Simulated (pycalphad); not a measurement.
Source of the numbers: pycalphad with the COST 507 light-alloy database (1999); pressure 1 atm. The data set is of 1999 and partly superseded. Phase fractions are per mole of atoms.

Task: Give the equilibrium state of Mn-1.598Al (wt.%) at 617 °C.

Result: 
```
T = 890.00 K, P = 101325 Pa, N = 1 mol of atoms
G = -42575 J/mol, H = 16648 J/mol, S = 66.54 J/(mol K)  (SER reference)
chemical potentials (J/mol): Mn -40104, Al -117298
phase             fraction      x(Mn)      x(Al)
CBCC_A12            0.5332     0.9762     0.0238
CUB_A13             0.4668     0.9587     0.0413
```

CBCC_A12 is α-Mn; CUB_A13 is β-Mn.
